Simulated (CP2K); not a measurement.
A user runs CP2K on CuAgO₂ (P-1, 4 atoms in the cell) and asks whether the run is sound. The aim is a self-consistent single point with DFT PBEsol, GPW, DZVP-MOLOPT-SR-GTH basis, GTH-PBE potentials (GTH_POTENTIALS).

Cell that was meant: a = 2.9322 Å, b = 3.9101 Å, c = 4.4862 Å, α = 73.89°, β = 71.42°, γ = 71.78°.

Part of the input:

```
        SIGMA [eV] 0.05
      &END SMEAR
    &END SCF
    &XC
      &XC_FUNCTIONAL
        &PBE
          PARAMETRIZATION PBESOL
```

Output (repeated stretches shortened):

```
 GLOBAL| Method name                                                        CP2K
   [... lines left out ...]
 RS_GRID|   Bounds   3            -36      35                Points:          72

   [... 4 blocks of this kind left out ...]

 Number of electrons:                                                         34
 Number of occupied orbitals:                                                 17
 Number of molecular orbitals:                                                24

 Number of orbital functions:                                                 76
 Number of independent orbital functions:                                     76
 SCF WAVEFUNCTION OPTIMIZATION

  Step     Update method      Time    Convergence         Total energy    Change

 *** WARNING in fm/cp_fm_elpa.F:518 :: Setting real_kernel for ELPA failed ***

     1 NoMix/Diag. 0.40E+00      -     1.07249512      -117.3254856572 -1.17E+02

 *** WARNING in fm/cp_fm_elpa.F:518 :: Setting real_kernel for ELPA failed ***

     2 Broy./Diag. 0.40E+00      -     1.40927863      -108.7712293708  8.55E+00

 *** WARNING in fm/cp_fm_elpa.F:518 :: Setting real_kernel for ELPA failed ***

     3 Broy./Diag. 0.40E+00      -     1.21613487      -117.7047591912 -8.93E+00

   [... lines left out ...]

    13 Broy./Diag. 0.40E+00      -     0.00007059      -116.6835427254  1.11E-04

 *** WARNING in fm/cp_fm_elpa.F:518 :: Setting real_kernel for ELPA failed ***

    14 Broy./Diag. 0.40E+00      -     0.00001197      -116.6835221519  2.06E-05

 *** WARNING in fm/cp_fm_elpa.F:518 :: Setting real_kernel for ELPA failed ***

    15 Broy./Diag. 0.40E+00      -     0.00000391      -116.6835310926 -8.94E-06

 *** WARNING in fm/cp_fm_elpa.F:518 :: Setting real_kernel for ELPA failed ***

    16 Broy./Diag. 0.40E+00      -     0.00000044      -116.6835242242  6.87E-06
  *** SCF run converged in    16 steps ***

  Overlap energy of the core charge distribution:               0.00000006732234
  Self energy of the core charge distribution:               -207.33846773331450
  Core Hamiltonian energy:                                     65.88820887056048
  Hartree energy:                                              45.01635189320970
  Exchange-correlation energy:                                -20.24961732194620
  Smearing free energy correction:                              0.00000000000000
  Fermi energy:                                                 0.23006546849083

  Total energy:                                              -116.68352422416820

                     Mulliken Population Analysis

   [... lines left out ...]
 STRESS|                        x                   y                   z
 STRESS|      x       -3.83861361073E+05  -2.15261989466E+04  -2.07049737258E+04
 STRESS|      y       -2.15261989466E+04   2.02153359098E+05  -1.82081202543E+05
 STRESS|      z       -2.07049737258E+04  -1.82081202543E+05   2.41975680123E+05
 STRESS| 1/3 Trace                                             2.00892260495E+04
```

Can these results be used? Check the input.

The run is not sound. The fault is a single k-point for a small metallic cell. One k-point cannot sample the Fermi surface of a small cell. To fix it, use a converged k-point mesh. The run converged in 16 iterations without an error; against the sound input the free energy rises by 963 meV/atom, the pressure goes from -0.34 to 2.01 GPa and the largest force goes from 0.226 to 2.261 eV/Å. The full log also holds: “WARNING in fm/cp_fm_elpa.F:518 :: Setting real_kernel for ELPA failed”.

An input that runs soundly differs in these lines (not the only fix; some lines may just follow from the change or write a value another way):
```diff
+    &KPOINTS
+      SCHEME MACDONALD 6 4 4 0.08333333333 0.125 0.125
+    &END KPOINTS
```

With that input, the run converged in 15 iterations: free energy E − TS -3178.9722 eV; Fermi level (on the code's own zero) 5.46 eV; pressure -0.34 GPa; largest force (vector length) 0.226 eV/Å (DFT PBEsol, GPW, DZVP-MOLOPT-SR-GTH basis, GTH-PBE potentials (GTH_POTENTIALS)).

On the sound input: the starting cell comes from a database of computed structures (which also holds hypothetical and non-ambient phases and stackings), without a prior relaxation at this level. Spin polarisation is off, so a magnetic state, if there is one, cannot be reached. Values carry the incompleteness of an atom-centred basis. The potentials were made for another functional than the one used. The run gives no clean gap (levels at the Fermi energy touch, overlap or are partly filled at this smearing), which alone does not show that the compound is a metal. Without a gap this mesh is coarse (it stands for a supercell whose shortest vector is 16 Å).
